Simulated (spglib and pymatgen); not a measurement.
An unreduced description of a crystal follows.

```
Lu4CoB13
1.0
    0.00000     7.20318    -6.74949
    0.00000     7.20318     0.00000
    7.20318     0.00000     6.74949
B Co Lu
26 2 8
Direct
  0.87147   0.50145   0.62273
  0.87147   0.07935   0.12273
  0.17025   0.91283   0.91257
  0.66131   0.42177   0.91257
  0.66131   0.57935   0.41257
  0.17025   0.07041   0.41257
  0.45473   0.95714   0.45152
  0.29468   0.20714   0.04147
  0.61478   0.38704   0.36157
  0.61478   0.70714   0.86157
  0.79468   0.70714   0.04147
  0.03799   0.41283   0.28031
  0.29468   0.52724   0.54147
  0.11478   0.20714   0.86157
  0.52905   0.34387   0.78031
  0.24815   0.33493   0.49047
  0.38041   0.99251   0.62273
  0.73921   0.00145   0.99047
  0.45473   0.45714   0.95152
  0.73921   0.84387   0.49047
  0.11478   0.88704   0.36157
  0.03799   0.83493   0.78031
  0.38041   0.57041   0.12273
  0.52905   0.92177   0.28031
  0.79468   0.02724   0.54147
  0.24815   0.49251   0.99047
  0.95473   0.95714   0.95152
  0.95473   0.45714   0.45152
  0.63635   0.59039   0.13314
  0.63635   0.46065   0.63314
  0.76960   0.82389   0.76639
  0.13986   0.95363   0.63665
  0.27311   0.45363   0.26990
  0.27311   0.32389   0.76990
  0.76960   0.96065   0.26639
  0.13986   0.09039   0.13665
```

Question: Determine the space group and list the independent atoms.

Answer: Tetragonal, point group 4/mmm, Pearson symbol tP36; the primitive cell holds 36 atoms. Sites, in one of the equivalent choices of origin:

Space group P4/mnc (No. 128); a = 7.2032 Å, b = 7.2032 Å, c = 6.7495 Å, α = 90.00°, β = 90.00°, γ = 90.00°

```tsv
atom	site	symmetry	x	y	z
Lu	8h	m..	0.1851	0.3184	0.0000
Co	2a	4/m..	0.0000	0.0000	0.0000
B	16i	1	0.1712	0.0389	0.2545
B	8g	..2	0.4101	0.0899	0.2500
B	2b	4/m..	0.0000	0.0000	0.5000
```

Coordinates from mp-20518 of the Materials Project (computed, not measured). By spglib and pymatgen, symprec 0.01 Å.
